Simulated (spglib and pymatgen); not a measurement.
```cif
data_Nd8S44Tm22
_chemical_formula_sum 'Nd8 Tm22 S44'
_space_group_name_H-M_alt 'C2/m'
_space_group_IT_number 12
_space_group_name_Hall '-C 2y'
_cell_length_a 38.88280
_cell_length_b 3.91622
_cell_length_c 11.29205
_cell_angle_alpha 90.000
_cell_angle_beta 91.408
_cell_angle_gamma 90.000
loop_
_atom_site_label
_atom_site_type_symbol
_atom_site_symmetry_multiplicity
_atom_site_Wyckoff_symbol
_atom_site_fract_x
_atom_site_fract_y
_atom_site_fract_z
_atom_site_occupancy
Nd1 Nd 4 i 0.10470 0.00000 0.01250 1
Nd2 Nd 4 i 0.36700 0.00000 0.34830 1
Tm1 Tm 4 i 0.29780 0.50000 0.05820 1
Tm2 Tm 4 i 0.46170 0.00000 0.27040 1
Tm3 Tm 4 i 0.15770 0.50000 0.30100 1
Tm4 Tm 4 i 0.26360 0.00000 0.35170 1
Tm5 Tm 4 i 0.06970 0.00000 0.36060 1
Tm6 Tm 2 a 0.00000 0.00000 0.00000 1
S1 S 4 i 0.08770 0.00000 0.75360 1
S2 S 4 i 0.18920 0.00000 0.69140 1
S3 S 4 i 0.28020 0.00000 0.58940 1
S4 S 4 i 0.44480 0.00000 0.49370 1
S5 S 4 i 0.13490 0.00000 0.45320 1
S6 S 4 i 0.09280 0.50000 0.21260 1
S7 S 4 i 0.45310 0.00000 0.03050 1
S8 S 4 i 0.35030 0.00000 0.09230 1
S9 S 4 i 0.16870 0.00000 0.15140 1
S10 S 4 i 0.00790 0.00000 0.23970 1
S11 S 4 i 0.25500 0.00000 0.11920 1
```

**Question.** Do the factor-group analysis of the Γ-point phonons.

**Answer.** Point group 2/m, 37 atoms in the primitive cell, 111 modes. Γ = 36Ag + 18Bg + 19Au + 38Bu. Acoustic: Au + 2Bu. IR active: 18Au + 36Bu. Raman active: 36Ag + 18Bg. Silent: none. (Labels as in phonopy's character tables, standard setting.)

Structure: Materials Project mp-1204447, relaxed with DFT. Worked out with spglib and pymatgen to 0.01 Å.
